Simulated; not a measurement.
# Transmission past a defect: armchair graphene nanoribbon (N = 4, H edges), N and N in place of neighbours C and C, part 3 of 5

Aim: how much does this defect scatter, and at which energies?

DFT PBE, plane waves, PAW; relaxation of a wire's period (the session's first sound run).

So far. Step 2 (Relaxing the period): The cell's length comes to 4.324 Å with spin left out. Step 3 (Bands of the perfect wire): At the computed energy nearest the Fermi level there are 0 channels a spin; the gap is 2.46 eV.

### Step 4. Relaxation of the scattering region

This step: DFT PBE, plane waves, PAW; relaxation of a junction in a wire, ends held.

System of this step: armchair graphene nanoribbon (N = 4, H edges), N and N in place of neighbours C and C. The cell holds 84 atoms: 54 C, 28 H and 2 N. Cell: a = 12.543 Å, b = 7.000 Å, c = 30.267 Å, α = 90.0°, β = 90.0°, γ = 90.0°. Regions: held atoms, 48 atoms (32 C and 16 H); free atoms, 36 atoms (22 C, 12 H and 2 N). Vacuum lies along a and b. The structure's axis is c.

36 atoms at the defect are free to relax, while 48 stay where the perfect wire has them, so that the ends still repeat as a lead. The cutoff is set under the files' recommended one to save time.

File input.yaml:

```yaml
crystal:
  lattice:
    - [12.543, 0.0, 0.0]
    - [0.0, 7.0, 0.0]
    - [0.0, 0.0, 30.2674503578]
  atoms:
    - { symbol: C, position: [0.354757899, 0.5, 0.001179639] }
    - { symbol: C, position: [0.548978844, 0.5, 0.999903585] }
    - { symbol: C, position: [0.354757899, 0.5, 0.046439409] }
    - { symbol: C, position: [0.548978844, 0.5, 0.047715462] }
    - { symbol: H, position: [0.721727161, 0.5, 0.055671514] }
    - { symbol: H, position: [0.278237966, 0.5, 0.063376105] }
    - { symbol: C, position: [0.450986283, 0.5, 0.071332157] }
    - { symbol: C, position: [0.645207228, 0.5, 0.07260821] }
    - { symbol: C, position: [0.450986283, 0.5, 0.119144034] }
    - { symbol: C, position: [0.645207228, 0.5, 0.11786798] }
    - { symbol: H, position: [0.278237966, 0.5, 0.127100085] }
    - { symbol: H, position: [0.721727161, 0.5, 0.134804677] }
    - { symbol: C, position: [0.354757899, 0.5, 0.144036781] }
    - { symbol: C, position: [0.548978844, 0.5, 0.142760728] }
    - { symbol: C, position: [0.354757899, 0.5, 0.189296552] }
    - { symbol: C, position: [0.548978844, 0.5, 0.190572605] }
    - { symbol: H, position: [0.721727161, 0.5, 0.198528656] }
    - { symbol: H, position: [0.278237966, 0.5, 0.206233248] }
    - { symbol: C, position: [0.450986283, 0.5, 0.214189299] }
    - { symbol: C, position: [0.645207228, 0.5, 0.215465353] }
    - { symbol: C, position: [0.450986283, 0.5, 0.262001177] }
    - { symbol: C, position: [0.645207228, 0.5, 0.260725123] }
    - { symbol: H, position: [0.278237966, 0.5, 0.269957228] }
    - { symbol: H, position: [0.721727161, 0.5, 0.27766182] }
    - { symbol: C, position: [0.354757899, 0.5, 0.286893924] }
    - { symbol: C, position: [0.548978844, 0.5, 0.285617871] }
    - { symbol: C, position: [0.354757899, 0.5, 0.332153695] }
    - { symbol: C, position: [0.548978844, 0.5, 0.333429748] }
    - { symbol: H, position: [0.721727161, 0.5, 0.341385799] }
    - { symbol: H, position: [0.278237966, 0.5, 0.349090391] }
    - { symbol: C, position: [0.450986283, 0.5, 0.357046442] }
    - { symbol: C, position: [0.645207228, 0.5, 0.358322496] }
    - { symbol: C, position: [0.450986283, 0.5, 0.40485832] }
    - { symbol: C, position: [0.645207228, 0.5, 0.403582266] }
    - { symbol: H, position: [0.278237966, 0.5, 0.412814371] }
    - { symbol: H, position: [0.721727161, 0.5, 0.420518963] }
    - { symbol: C, position: [0.354757899, 0.5, 0.429751067] }
    - { symbol: C, position: [0.548978844, 0.5, 0.428475014] }
    - { symbol: "N", position: [0.354757899, 0.5, 0.475010838] }
    - { symbol: C, position: [0.548978844, 0.5, 0.476286891] }
    - { symbol: H, position: [0.721727161, 0.5, 0.484242942] }
    - { symbol: H, position: [0.278237966, 0.5, 0.491947534] }
    - { symbol: "N", position: [0.450986283, 0.5, 0.499903585], spin: 0.2 }
    - { symbol: C, position: [0.645207228, 0.5, 0.501179639] }
    - { symbol: C, position: [0.450986283, 0.5, 0.547715462] }
    - { symbol: C, position: [0.645207228, 0.5, 0.546439409] }
    - { symbol: H, position: [0.278237966, 0.5, 0.555671514] }
    - { symbol: H, position: [0.721727161, 0.5, 0.563376105] }
    - { symbol: C, position: [0.354757899, 0.5, 0.57260821] }
    - { symbol: C, position: [0.548978844, 0.5, 0.571332157] }
    - { symbol: C, position: [0.354757899, 0.5, 0.61786798] }
    - { symbol: C, position: [0.548978844, 0.5, 0.619144034] }
    - { symbol: H, position: [0.721727161, 0.5, 0.627100085] }
    - { symbol: H, position: [0.278237966, 0.5, 0.634804677] }
    - { symbol: C, position: [0.450986283, 0.5, 0.642760728] }
    - { symbol: C, position: [0.645207228, 0.5, 0.644036781] }
    - { symbol: C, position: [0.450986283, 0.5, 0.690572605] }
    - { symbol: C, position: [0.645207228, 0.5, 0.689296552] }
    - { symbol: H, position: [0.278237966, 0.5, 0.698528656] }
    - { symbol: H, position: [0.721727161, 0.5, 0.706233248] }
    - { symbol: C, position: [0.354757899, 0.5, 0.715465353] }
    - { symbol: C, position: [0.548978844, 0.5, 0.714189299] }
    - { symbol: C, position: [0.354757899, 0.5, 0.760725123] }
    - { symbol: C, position: [0.548978844, 0.5, 0.762001177] }
    - { symbol: H, position: [0.721727161, 0.5, 0.769957228] }
    - { symbol: H, position: [0.278237966, 0.5, 0.77766182] }
    - { symbol: C, position: [0.450986283, 0.5, 0.785617871] }
    - { symbol: C, position: [0.645207228, 0.5, 0.786893924] }
    - { symbol: C, position: [0.450986283, 0.5, 0.833429748] }
    - { symbol: C, position: [0.645207228, 0.5, 0.832153695] }
    - { symbol: H, position: [0.278237966, 0.5, 0.841385799] }
    - { symbol: H, position: [0.721727161, 0.5, 0.849090391] }
    - { symbol: C, position: [0.354757899, 0.5, 0.858322496] }
    - { symbol: C, position: [0.548978844, 0.5, 0.857046442] }
    - { symbol: C, position: [0.354757899, 0.5, 0.903582266] }
    - { symbol: C, position: [0.548978844, 0.5, 0.90485832] }
    - { symbol: H, position: [0.721727161, 0.5, 0.912814371] }
    - { symbol: H, position: [0.278237966, 0.5, 0.920518963] }
    - { symbol: C, position: [0.450986283, 0.5, 0.928475014] }
    - { symbol: C, position: [0.645207228, 0.5, 0.929751067] }
    - { symbol: C, position: [0.450986283, 0.5, 0.976286891] }
    - { symbol: C, position: [0.645207228, 0.5, 0.975010838] }
    - { symbol: H, position: [0.278237966, 0.5, 0.984242942] }
    - { symbol: H, position: [0.721727161, 0.5, 0.991947534] }
magnetization:
  spin_polarized: true
kpoints:
  mp_grid: { grid: [1, 1, 1] }
scf:
  occupations: { method: fermi_dirac, width: 0.1 }
hamiltonian:
  xc: pbe
relax:
  constraints:
    - { sites: [0, 1, 2, 3, 4, 5, 6, 7, 8, 9, 10, 11, 12, 13, 14, 15, 16, 17, 18, 19, 20, 21, 22, 23, 60, 61, 62, 63, 64, 65, 66, 67, 68, 69, 70, 71, 72, 73, 74, 75, 76, 77, 78, 79, 80, 81, 82, 83] }
  f_tol: 0.07
  max_steps: 30
basis:
  ecutwfc: "340 eV"
```

On the command line:

```bash
$ dft run input.yaml --threads 8 --pin off --max-ram 16384MiB --backend cpu --events-out ev --progress --plain --runs-dir out
```

Numbers of over 12 decimals in the logs are rounded to 6 here.

The log of the run:

```text
[...]
Crystal: 84 atoms, lattice volume = 2657.512 Å³
Basis set: ecut = 340 eV, 37915 PW (Γ), exchange–correlation on 160×90×384 points (8 copies of the dense FFT grid, shifted against one another)
Bands: 212, of which v1, the nominal top of the filled ones, is band 127 counted from 1 (126 counted from 0)
Symmetry: 2 space group operations
[...]
k-points: 1
[...]
Starting moments: Σ|m| = 0.2 μB on 1 of 84 sites
[...]
SCF iter   1: F=—  HF=-14804.727644 eV  |F-HF|=—  |Δ(HF+E_count)|=         —  Δρ=3.30e-2 (↑3.30e-2 ↓3.29e-2)  dr2=1.33e2  dr2_m=1.27e-2  M=0.076 μB ∫|m|=0.109 μB  β_m=0.30  ethr=3.10e-3  ⟨swp⟩=6.0  Hψ=1940  notcnv=0  defer=48
[...]
spin=Collinear: LDOS preconditioning applied to the charge; magnetization (m = ρ↑ − ρ↓) channel mixes plain (no charge-response kernel on spin).
SCF iter   2: F=—  HF=-14773.484855 eV  |F-HF|=—  |Δ(HF+E_count)|=    3.12e1  Δρ=2.07e-2 (↑2.07e-2 ↓2.06e-2)  dr2=5.14e1  dr2_m=7.32e-3  M=0.075 μB ∫|m|=0.102 μB  β_m=0.30  ethr=3.10e-3  ⟨swp⟩=3.0  Hψ=796  notcnv=0  defer=134
[...]
SCF iter   7: F=—  HF=-14756.047939 eV  |F-HF|=—  |Δ(HF+E_count)|=   9.83e-3  Δρ=8.45e-4 (↑8.45e-4 ↓7.43e-4)  dr2=1.04e-1  dr2_m=5.94e-4  M=0.068 μB ∫|m|=0.087 μB  β_m=0.30  ethr=8.41e-5  ⟨swp⟩=2.0  Hψ=422  notcnv=0  defer=110
[...]
spin-set hold released at iteration 7 (site moments contracting): the magnetisation degrees of freedom join the quasi-Newton model from the next iteration; the mixer history was flushed
SCF iter   8: F=—  HF=-14756.049794 eV  |F-HF|=—  |Δ(HF+E_count)|=   1.86e-3  Δρ=6.91e-4 (↑6.91e-4 ↓5.96e-4)  dr2=8.08e-2  dr2_m=3.52e-4  M=0.066 μB ∫|m|=0.080 μB  β_m=0.62  ethr=4.09e-5  ⟨swp⟩=1.0  Hψ=401  notcnv=0  defer=110
[...]
SCF iter  35: F=-14756.070523 eV  HF=-14756.070525 eV  |F-HF|=1.53e-6  |Δ(HF+E_count)|=   2.81e-6  Δρ=4.46e-6 (↑4.46e-6 ↓4.42e-6)  dr2=3.31e-6  dr2_m=9.59e-8  M=0.629 μB ∫|m|=1.064 μB  ethr=1.27e-9  ⟨swp⟩=3.0  Hψ=925  notcnv=0
at 6 of the mixer's solves, the last at iteration 24, it left a direction of its history that read negative out of its fit and stepped the other way along it
SCF 1 converged in 35 iterations: F = -14756.070523 eV  dr2 = 3.31e-6
[...]
relax step   1: F+E_penalty+E_count = -14756.07052343 eV  Δ(F+E_penalty+E_count) = +0.000e0 eV  max|allowed force component| = 2.694e0 eV/Å  Δτ_max = 0.0000 Å  (35 SCF iters, dr2 threshold 1.00e-4 eV, accepted)
[...]
Starting moments: Σ|m| = 0.2 μB on 1 of 84 sites; this step starts from the density that it was given
[...]
SCF iter  11: F=-14756.400763 eV  HF=-14756.400762 eV  |F-HF|=9.89e-8  |Δ(HF+E_count)|=   1.71e-6  Δρ=4.48e-6 (↑3.71e-6 ↓4.48e-6)  dr2=1.45e-6  dr2_m=2.44e-7  M=0.508 μB ∫|m|=0.975 μB  ethr=1.17e-9  ⟨swp⟩=1.0  Hψ=990  notcnv=0
SCF 2 converged in 11 iterations: F = -14756.400763 eV  dr2 = 1.45e-6
[...]
relax step   2: F+E_penalty+E_count = -14756.40076256 eV  Δ(F+E_penalty+E_count) = -3.302e-1 eV  max|allowed force component| = 1.060e0 eV/Å  Δτ_max = 0.1915 Å  (11 SCF iters, dr2 threshold 1.00e-4 eV, accepted)
SCF iter   1: F=—  HF=-14756.552483 eV  |F-HF|=—  |Δ(HF+E_count)|=         —  Δρ=2.70e-3 (↑2.60e-3 ↓2.70e-3)  dr2=3.53e-1  dr2_m=3.79e-3  M=0.357 μB ∫|m|=0.899 μB  β_m=0.30  ethr=1.35e-3  ⟨swp⟩=4.0  Hψ=1062  notcnv=0  defer=114
[...]
spin=Collinear: Resta preconditioning applied to the charge; magnetization (m = ρ↑ − ρ↓) channel mixes plain (no charge-response kernel on spin).
SCF iter   2: F=—  HF=-14756.497996 eV  |F-HF|=—  |Δ(HF+E_count)|=   5.45e-2  Δρ=1.75e-3 (↑1.75e-3 ↓1.69e-3)  dr2=1.53e-1  dr2_m=2.10e-3  M=0.395 μB ∫|m|=0.896 μB  β_m=0.39  ethr=1.39e-4  ⟨swp⟩=2.0  Hψ=652  notcnv=0  defer=116
[...]
SCF iter  16: F=-14756.482721 eV  HF=-14756.482721 eV  |F-HF|=4.94e-8  |Δ(HF+E_count)|=   2.07e-6  Δρ=3.41e-6 (↑3.41e-6 ↓2.87e-6)  dr2=1.03e-6  dr2_m=1.05e-7  M=0.201 μB ∫|m|=0.503 μB  ethr=7.43e-10  ⟨swp⟩=1.0  Hψ=1186  notcnv=0
SCF 3 converged in 16 iterations: F = -14756.482721 eV  dr2 = 1.03e-6
[...]
relax step   3: F+E_penalty+E_count = -14756.48272114 eV  Δ(F+E_penalty+E_count) = -8.196e-2 eV  max|allowed force component| = 3.328e-1 eV/Å  Δτ_max = 0.1261 Å  (16 SCF iters, dr2 threshold 7.02e-5 eV, accepted)
[...]
relax step   4: F+E_penalty+E_count = -14756.49227386 eV  Δ(F+E_penalty+E_count) = -9.553e-3 eV  max|allowed force component| = 1.938e-1 eV/Å  Δτ_max = 0.0161 Å  (19 SCF iters, dr2 threshold 1.09e-5 eV, accepted)
[...]
relax step   5: F+E_penalty+E_count = -14756.48602190 eV  Δ(F+E_penalty+E_count) = +6.252e-3 eV  max|allowed force component| = 3.641e-1 eV/Å  Δτ_max = 0.0249 Å  (11 SCF iters, rejected (line search))
[...]
relax step   6: F+E_penalty+E_count = -14756.49551627 eV  Δ(F+E_penalty+E_count) = -3.242e-3 eV  max|allowed force component| = 7.029e-2 eV/Å  Δτ_max = 0.0123 Å  (11 SCF iters, accepted)
[...]
relax step   7: F+E_penalty+E_count = -14756.49533840 eV  Δ(F+E_penalty+E_count) = +1.779e-4 eV  max|allowed force component| = 9.476e-2 eV/Å  Δτ_max = 0.0039 Å  (7 SCF iters, rejected (line search))
SCF iter   1: F=—  HF=-14756.495655 eV  |F-HF|=—  |Δ(HF+E_count)|=         —  Δρ=7.58e-5 (↑7.56e-5 ↓7.58e-5)  dr2=3.52e-4  dr2_m=1.26e-7  M=-0.000 μB ∫|m|=0.000 μB  β_m=0.30  ethr=1.92e-6  ⟨swp⟩=2.0  Hψ=758  notcnv=0  defer=126
[...]
SCF iter   7: F=-14756.495669 eV  HF=-14756.495669 eV  |F-HF|=3.51e-10  |Δ(HF+E_count)|=   1.63e-8  Δρ=5.49e-7 (↑5.49e-7 ↓5.13e-7)  dr2=1.57e-8  dr2_m=1.45e-10  M=-0.000 μB ∫|m|=0.000 μB  ethr=3.94e-11  ⟨swp⟩=4.0  Hψ=1096  notcnv=0
[...]
SCF 8 converged in 7 iterations: F = -14756.495669 eV  dr2 = 1.57e-8
relax step   8: F+E_penalty+E_count = -14756.49566857 eV  Δ(F+E_penalty+E_count) = -1.523e-4 eV  max|allowed force component| = 1.007e-2 eV/Å  Δτ_max = 0.0019 Å  (7 SCF iters, accepted)
SCF converged after 7 iterations
Magnetization: -0.0000 μB (127.0000 up, 127.0000 down)
Absolute magnetization: 0.0001 μB (∫|ρ↑−ρ↓|, with the PAW one-centre terms)
[...]
atom  12  H      0.04169210     0.00000000     0.02403538
  atom  13  C      0.03056363     0.00000000    -0.02180310
  atom  14  C     -0.00347533     0.00000000     0.08621536
  atom  15  C      0.04253413     0.00000000     0.01417400
  atom  16  C     -0.08662134     0.00000000    -0.09612573
  atom  17  H      0.04303329     0.00000000    -0.01849092
  atom  18  H     -0.04498764     0.00000000     0.02495230
  atom  19  C      0.02080575     0.00000000     0.00483922
  atom  20  C      0.01385094     0.00000000     0.11362831
  atom  21  C     -0.17360870     0.00000000     0.15471870
  atom  22  C      0.03120840     0.00000000     0.01942165
  atom  23  H      0.10650698     0.00000000     0.11681520
  atom  24  H      0.05206407     0.00000000    -0.00070945
  atom  25  C     -0.00255373     0.00000000    -0.00117878
  atom  26  C     -0.00538948     0.00000000    -0.00342426
  atom  27  C      0.00948673     0.00000000     0.00725031
  atom  28  C     -0.00292959     0.00000000    -0.00169962
  atom  29  H      0.00079645     0.00000000    -0.00204727
  atom  30  H      0.00156937     0.00000000    -0.00194566
  atom  31  C     -0.00361762     0.00000000    -0.00370101
  atom  32  C     -0.00026475     0.00000000     0.00150460
  atom  33  C     -0.00316581     0.00000000     0.00496486
  atom  34  C     -0.00565785     0.00000000     0.00680699
  atom  35  H      0.00066672     0.00000000    -0.00060935
  atom  36  H      0.00000990     0.00000000    -0.00271677
  atom  37  C      0.00313959     0.00000000    -0.00321680
  atom  38  C      0.00417296     0.00000000     0.00089334
  atom  39  N     -0.00488999     0.00000000     0.00376517
  atom  40  C     -0.00877778     0.00000000    -0.00274574
[...]
atom  73  C      0.02055769     0.00000000    -0.00331252
  atom  74  C     -0.02310604     0.00000000     0.06114045
  atom  75  C      0.02698028     0.00000000     0.00012095
  atom  76  C      0.00155686     0.00000000    -0.04694480
  atom  77  H      0.04343900     0.00000000    -0.02267164
  atom  78  H     -0.04097390     0.00000000     0.02502829
  atom  79  C     -0.00005971     0.00000000     0.04348082
  atom  80  C     -0.01560151     0.00000000    -0.00245271
  atom  81  C     -0.00268722     0.00000000    -0.03563764
  atom  82  C     -0.02250619     0.00000000    -0.00353891
  atom  83  H     -0.04307850     0.00000000    -0.02304184
  atom  84  H      0.04103575     0.00000000     0.02447767
  max |Σ_I F_I| component: 2.28e-4 eV/Å
--- Relaxed structure (8 steps of the walk, 6 accepted, 0 SCFs on fresh bases) ---
  F+E_penalty+E_count = -14756.49566857 eV   max|allowed force component| = 1.007e-2 eV/Å
  atoms:
    - { symbol: C, position: [0.354758, 0.500000, 0.00117964] }
    - { symbol: C, position: [0.548979, 0.500000, 0.999903585] }
    - { symbol: C, position: [0.354758, 0.500000, 0.046439409] }
    - { symbol: C, position: [0.548979, 0.500000, 0.047715462] }
    - { symbol: H, position: [0.721727, 0.500000, 0.055671514] }
    - { symbol: H, position: [0.278238, 0.500000, 0.063376105] }
    - { symbol: C, position: [0.450986, 0.500000, 0.071332157] }
    - { symbol: C, position: [0.645207228, 0.500000, 0.072608] }
    - { symbol: C, position: [0.450986, 0.500000, 0.119144034] }
    - { symbol: C, position: [0.645207228, 0.500000, 0.11786798] }
    - { symbol: H, position: [0.278238, 0.500000, 0.127100085] }
    - { symbol: H, position: [0.721727, 0.500000, 0.134804677] }
    - { symbol: C, position: [0.354758, 0.500000, 0.144036781] }
    - { symbol: C, position: [0.548979, 0.500000, 0.142760728] }
    - { symbol: C, position: [0.354758, 0.500000, 0.189296552] }
    - { symbol: C, position: [0.548979, 0.500000, 0.190573] }
    - { symbol: H, position: [0.721727, 0.500000, 0.198529] }
    - { symbol: H, position: [0.278238, 0.500000, 0.206233248] }
    - { symbol: C, position: [0.450986, 0.500000, 0.214189299] }
    - { symbol: C, position: [0.645207228, 0.500000, 0.215465353] }
    - { symbol: C, position: [0.450986, 0.500000, 0.262001177] }
    - { symbol: C, position: [0.645207228, 0.500000, 0.260725123] }
    - { symbol: H, position: [0.278238, 0.500000, 0.269957] }
    - { symbol: H, position: [0.721727, 0.500000, 0.27766182] }
    - { symbol: C, position: [0.355196, 0.500000, 0.286958] }
    - { symbol: C, position: [0.549184, 0.500000, 0.285932] }
    - { symbol: C, position: [0.356143, 0.500000, 0.332603] }
    - { symbol: C, position: [0.549725, 0.500000, 0.333519] }
    - { symbol: H, position: [0.723733, 0.500000, 0.340722] }
    - { symbol: H, position: [0.279545, 0.500000, 0.349766] }
    - { symbol: C, position: [0.452165, 0.500000, 0.357259] }
    - { symbol: C, position: [0.647943, 0.500000, 0.358229] }
    - { symbol: C, position: [0.453876, 0.500000, 0.405784] }
    - { symbol: C, position: [0.650433, 0.500000, 0.403456] }
    - { symbol: H, position: [0.283069, 0.500000, 0.418817] }
    - { symbol: H, position: [0.728115, 0.500000, 0.419616] }
    - { symbol: C, position: [0.364225, 0.500000, 0.431545] }
    - { symbol: C, position: [0.555986, 0.500000, 0.429386] }
    - { symbol: N, position: [0.367800, 0.500000, 0.477064] }
    - { symbol: C, position: [0.559002, 0.500000, 0.475936] }
    - { symbol: H, position: [0.729151, 0.500000, 0.484236] }
    - { symbol: H, position: [0.301401, 0.500000, 0.495794] }
    - { symbol: N, position: [0.464208, 0.500000, 0.501043] }
    - { symbol: C, position: [0.653301, 0.500000, 0.501631] }
    - { symbol: C, position: [0.458774, 0.500000, 0.546804] }
    - { symbol: C, position: [0.652586, 0.500000, 0.546880] }
    - { symbol: H, position: [0.283773, 0.500000, 0.553613] }
    - { symbol: H, position: [0.728760, 0.500000, 0.564109] }
    - { symbol: C, position: [0.360885, 0.500000, 0.570266] }
    - { symbol: C, position: [0.555449, 0.500000, 0.571562] }
    - { symbol: C, position: [0.359129, 0.500000, 0.616211] }
    - { symbol: C, position: [0.552250, 0.500000, 0.618853] }
    - { symbol: H, position: [0.725051, 0.500000, 0.627944] }
    - { symbol: H, position: [0.281157, 0.500000, 0.632133] }
    - { symbol: C, position: [0.452467, 0.500000, 0.642221] }
    - { symbol: C, position: [0.647757, 0.500000, 0.644375] }
    - { symbol: C, position: [0.451128, 0.500000, 0.690328] }
    - { symbol: C, position: [0.646090, 0.500000, 0.689550] }
    - { symbol: H, position: [0.278137, 0.500000, 0.698413] }
    - { symbol: H, position: [0.722166, 0.500000, 0.706903] }
    - { symbol: C, position: [0.354758, 0.500000, 0.715465353] }
    - { symbol: C, position: [0.548979, 0.500000, 0.714189] }
    - { symbol: C, position: [0.354758, 0.500000, 0.760725123] }
    - { symbol: C, position: [0.548979, 0.500000, 0.762001177] }
    - { symbol: H, position: [0.721727, 0.500000, 0.769957228] }
    - { symbol: H, position: [0.278238, 0.500000, 0.77766182] }
    - { symbol: C, position: [0.450986, 0.500000, 0.785617871] }
    - { symbol: C, position: [0.645207228, 0.500000, 0.786893924] }
    - { symbol: C, position: [0.450986, 0.500000, 0.833430] }
    - { symbol: C, position: [0.645207228, 0.500000, 0.832154] }
    - { symbol: H, position: [0.278238, 0.500000, 0.841386] }
    - { symbol: H, position: [0.721727, 0.500000, 0.849090391] }
    - { symbol: C, position: [0.354758, 0.500000, 0.858322] }
    - { symbol: C, position: [0.548979, 0.500000, 0.857046442] }
    - { symbol: C, position: [0.354758, 0.500000, 0.903582266] }
    - { symbol: C, position: [0.548979, 0.500000, 0.90485832] }
    - { symbol: H, position: [0.721727, 0.500000, 0.912814371] }
    - { symbol: H, position: [0.278238, 0.500000, 0.920518963] }
    - { symbol: C, position: [0.450986, 0.500000, 0.928475014] }
    - { symbol: C, position: [0.645207228, 0.500000, 0.929751067] }
    - { symbol: C, position: [0.450986, 0.500000, 0.976286891] }
    - { symbol: C, position: [0.645207228, 0.500000, 0.975011] }
    - { symbol: H, position: [0.278238, 0.500000, 0.984242942] }
    - { symbol: H, position: [0.721727, 0.500000, 0.991947534] }
[key lines of the parts left out:]
Free energy (F): -14756.495669 eV
Fermi energy:    -1.002710 eV
```

The job ended after 2 min (8 threads of Arm Neoverse V2, shared host; peak memory 2.7 GiB; 15 min of CPU time).

Step by step:

| step | energy less that of the first step (eV) | largest force component (eV/Å) |
| --- | --- | --- |
| 1 | 0.0000 | 2.6937 |
| 2 | -0.3302 | 1.0598 |
| 3 | -0.4122 | 0.3328 |
| 4 | -0.4218 | 0.1938 |
| 5 | -0.4155 | 0.3641 |
| 6 | -0.4250 | 0.0703 |
| 7 | -0.4248 | 0.0948 |
| 8 | -0.4251 | 0.0101 |

Relaxation steps 5, 7 were tried and not accepted.

Forces are held to the 2 operations that the run works with; a distortion that breaks them can't arise in this run.

The atoms that moved most (Å):

| atom | dx | dy | dz | length |
| --- | --- | --- | --- | --- |
| H42 | 0.291 | 0.000 | 0.116 | 0.313 |
| H35 | 0.061 | 0.000 | 0.182 | 0.192 |
| N39 | 0.164 | 0.000 | 0.062 | 0.175 |
| N43 | 0.166 | 0.000 | 0.034 | 0.169 |
| C37 | 0.119 | 0.000 | 0.054 | 0.131 |
| C40 | 0.126 | 0.000 | -0.011 | 0.126 |
| C49 | 0.077 | 0.000 | -0.071 | 0.105 |
| C44 | 0.102 | 0.000 | 0.014 | 0.102 |

This step gave:

```yaml
energy_at_zero_smearing: -14756.4162 eV
```

The largest force component on a free atom ends at 0.010 eV/Å, under the limit of 0.07. The first N ends nearest to H at 1.01 Å, C at 1.38 Å and N at 1.41 Å.

(Continued in part 4 of 5.)

[Logs are printed without paths, hosts, clocks, repeated set-up lines and the standing remarks that a program may print on its own settings, such as how far it seeks lower states.]

[Hosts, paths, dates, database ids (printed as entryN), source tags and the programs' standing remarks are cut or masked in the printed files.]
